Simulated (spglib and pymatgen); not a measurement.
Space group P4/mbm (No. 127); a = b = 7.4667 Å, c = 3.7907 Å, α = β = γ = 90.00°

```csv
atom,site,symmetry,x,y,z
Y,4h,m.2m,0.1728,0.3272,0.5000
In,2a,4/m..,0.0000,0.0000,0.0000
Cu,4g,m.2m,0.3801,0.1199,0.0000
```

Problem. Describe the stacking of atomic layers parallel to (100) and the surface mesh of an ideal cut.

Solution. Surface mesh 3.791 Å × 7.467 Å, angle 90.0°, area 28.30 Å². The stacking repeats (up to a lateral shift) every 7.467 Å. Layers (atoms within 0.1 Å grouped), per mesh:

```csv
layer,height (Å),atoms,gap to next (Å)
1,0.00,Y,0.39
2,0.39,Cu,0.90
3,1.29,In,0.90
4,2.19,Cu,0.39
5,2.58,Y,1.15
6,3.73,Y,0.39
7,4.13,Cu,0.90
8,5.02,In,0.90
9,5.92,Cu,0.39
10,6.31,Y,1.15
```

The structure is the DFT-relaxed one (GGA, GGA+U or r2SCAN) of Materials Project entry mp-1079508. (spglib and pymatgen; tolerance 0.01 Å.)
